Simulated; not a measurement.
Related cells compared by their volume per atom.

Cell A: BPO4 (R-3), 36 atoms in the cell; this is a structure built by hand that this text hasn't matched to a measured one, k-point mesh 4×4×4 on the run's own vectors.
```
CELL_PARAMETERS angstrom
      5.68464     3.28203     4.08818
     -5.68464     3.28203     4.08818
      0.00000    -6.56406     4.08818
ATOMIC_POSITIONS crystal
  B  0.24936 0.04962 0.52276
  B  0.75064 0.95038 0.47724
  B  0.52276 0.24936 0.04962
  B  0.47724 0.75064 0.95038
  B  0.04962 0.52276 0.24936
  B  0.95038 0.47724 0.75064
  P  0.97547 0.25113 0.44886
  P  0.02453 0.74887 0.55114
  P  0.25113 0.44886 0.97547
  P  0.74887 0.55114 0.02453
  P  0.55114 0.02453 0.74887
  P  0.44886 0.97547 0.25113
  O  0.41316 0.10276 0.63043
  O  0.15898 0.21004 0.51863
  O  0.27931 0.98433 0.34389
  O  0.14570 0.91575 0.60476
  O  0.84102 0.78996 0.48137
  O  0.85430 0.08425 0.39524
  O  0.72069 0.01567 0.65611
  O  0.58684 0.89724 0.36957
  O  0.60476 0.14570 0.91575
  O  0.34389 0.27931 0.98433
  O  0.51863 0.15898 0.21004
  O  0.63043 0.41316 0.10276
  O  0.65611 0.72069 0.01567
  O  0.36957 0.58684 0.89724
  O  0.48137 0.84102 0.78996
  O  0.39524 0.85430 0.08425
  O  0.98433 0.34389 0.27931
  O  0.21004 0.51863 0.15898
  O  0.91575 0.60476 0.14570
  O  0.10276 0.63043 0.41316
  O  0.89724 0.36957 0.58684
  O  0.78996 0.48137 0.84102
  O  0.08425 0.39524 0.85430
  O  0.01567 0.65611 0.72069
```

Cell B: BPO4 (R3), 36 atoms in the cell; this is a cell whose start was taken from, or built on, an entry of a structure database, and that this text hasn't matched to a measured one, k-point mesh 4×4×4 on the run's own vectors.
```
BO4P
1.0
    6.21554     3.58854     4.61581
   -6.21554     3.58854     4.61581
    0.00000    -7.17708     4.61581
B P O
6 6 24
Cartesian
  1.39872  -4.74958   5.96037
 -1.38804   4.73530   7.75408
  3.41389   3.58612   5.96037
 -3.40687  -3.56972   7.75408
 -4.81262   1.16346   5.96037
  4.79491  -1.16557   7.75408
 -4.81927  -1.14293   7.77640
  4.83405   1.13974   5.93830
  1.41983   4.74508   7.77640
 -1.42998  -4.75628   5.93830
  3.39945  -3.60215   7.77640
 -3.40407   3.61654   5.93830
  1.59005   0.97113   1.48211
 -4.49440  -0.68492   9.21917
  0.01780  -4.43266   6.33637
  2.23702  -3.98737   6.87911
 -1.61380  -0.98579  12.28689
 -1.62306   4.21486   9.11423
 -0.01715   4.46634   7.30184
 -2.25714   3.97423   6.86743
  3.82990   2.23174   6.33637
  2.33466   3.93100   6.87911
  2.84036  -3.54980   9.21917
 -1.63605   0.89146   1.48211
 -3.85939  -2.24802   7.30184
 -2.83865  -3.51304   9.11423
  1.66062  -0.90470  12.28689
 -2.31322  -3.94186   6.86743
  1.65404   4.23472   9.21917
 -3.84770   2.20092   6.33637
 -4.57168   0.05637   6.87911
  0.04600  -1.86259   1.48211
  4.57036  -0.03237   6.86743
 -0.04682   1.89048  12.28689
  4.46171  -0.70182   9.11423
  3.87654  -2.21832   7.30184
```

Plane-wave PAW calculations with the program, its default PAW set. Each column's cells are at rest at that level. The structures are the rest points that the relaxations reached, not proven lowest. Larger cells are relaxed from a start prepared with the learned potential CHGNet, on a coarser mesh till forces fall under 0.03 eV/Å, which some starts already meet. The meshes named are those of the closing points.

Values (Å³):

```csv
cell,PBE,r2SCAN (own geometry)
A,12.71,11.89
B,17.16,16.62
```

With PBE the value of B exceeds that of A by 4.45 Å³. With r2SCAN (own geometry) the value of B exceeds that of A by 4.73 Å³.
